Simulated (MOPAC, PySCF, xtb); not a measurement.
Isomers of C2H2Cl2: 1 is Cl/C=C\Cl, 2 is Cl/C=C/Cl; one conformer of each (the lowest of an xTB search), B3LYP-D3(BJ)/def2-TZVP minima.
Isomer 1 (charge 0, multiplicity 1, Z-matrix in Å and degrees):
```
C
C 1 1.3247
H 2 1.0801 1 120.58
H 1 1.0801 2 120.58 3 0.00
Cl 1 1.7206 4 114.38 2 180.00
Cl 2 1.7206 3 114.38 1 -180.00
```
Isomer 2 (charge 0, multiplicity 1, Z-matrix in Å and degrees):
```
C
C 1 1.3222
H 1 1.0795 2 123.72
H 2 1.0795 1 123.72 3 -180.00
Cl 2 1.7304 4 114.59 1 -180.00
Cl 1 1.7304 3 114.59 2 180.00
```

No zero-point or thermal terms.

Rows in 6-31G* carry no dispersion term and start afresh at each structure (6-31G* with six Cartesian d functions). The state that PM7 reach isn't checked; PM7 holds dispersion and hydrogen-bond terms.

Codes used: MOPAC for PM7 (differences of heats of formation); PySCF for 6-31G* rows; xtb for the GFN methods. Values without a source in brackets are computed.

Task: One of these levels gives 0.31 kcal/mol for the electronic energy of isomer 2 less that of isomer 1. Which one is it?
A. GFN2-xTB
B. M06-2X/6-31G*
C. BP86/6-31G*
D. PM7

Result: C, BP86/6-31G*. The others give -0.43 (PM7), -0.79 (GFN2-xTB), 0.61 (M06-2X/6-31G*)
